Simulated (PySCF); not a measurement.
CCl2F2, charge +1, doublet, geometry from GFN2-xTB (a state made from the parent by changing its charge; the spin is typed, not shown lowest). Base run: WB97X/6-31G** (PySCF).

PySCF was given this input:
```python
from pyscf import gto, scf, dft

mol = gto.M(
    atom='''
F    -0.08611042   -1.29728807   -1.00235985
C    -0.04313498   -0.52195631    0.02702019
F    -0.11895766   -1.18414508    1.13081656
Cl   -1.25136054    0.85614747   -0.06467858
Cl    1.37515011    0.64177231   -0.01286446
''',
    basis='6-31g**',
    charge=1,
    spin=1,
    verbose=4,
)

mf = dft.UKS(mol)
mf.xc = 'wb97x'
mf.kernel()
```

The base run was repeated with changes; each row names its change, and settings that it needs were set with it.

```json
[
 {"change": "base", "ΔE vs base (mEh)": "0.000", "grid points": "80408", "electrons on the grid": "57.00000"},
 {"change": "grids.radi_method = mura_knowles", "ΔE vs base (mEh)": "-0.001", "grid points": "75872", "electrons on the grid": "57.00000"},
 {"change": "grids.radi_method = gauss_chebyshev", "ΔE vs base (mEh)": "0.006", "grid points": "78784", "electrons on the grid": "57.00000"},
 {"change": "grids.level = 2", "ΔE vs base (mEh)": "0.029", "grid points": "57912", "electrons on the grid": "57.00000"},
 {"change": "grids.atom_grid = (150, 974)", "ΔE vs base (mEh)": "0.001", "grid points": "385744", "electrons on the grid": "57.00000"},
 {"change": "small_rho_cutoff = 0", "ΔE vs base (mEh)": "0.000", "grid points": "80408", "electrons on the grid": "57.00000"},
 {"change": "grids.level = 0", "ΔE vs base (mEh)": "-19.989", "grid points": "6512", "electrons on the grid": "57.00604"},
 {"change": "grids.prune = off", "ΔE vs base (mEh)": "0.000", "grid points": "137392", "electrons on the grid": "57.00000"},
 {"change": "grids.radi_method = delley", "ΔE vs base (mEh)": "0.001", "grid points": "84320", "electrons on the grid": "57.00000"},
 {"change": "grids.level = 5", "ΔE vs base (mEh)": "0.001", "grid points": "216832", "electrons on the grid": "57.00000"},
 {"change": "grids.atom_grid = (99, 590)", "ΔE vs base (mEh)": "0.001", "grid points": "154904", "electrons on the grid": "57.00000"}
]
```

Open shells are given as the SCF converged; they aren't shown to be the lowest states, and a large step between rows can be another state.
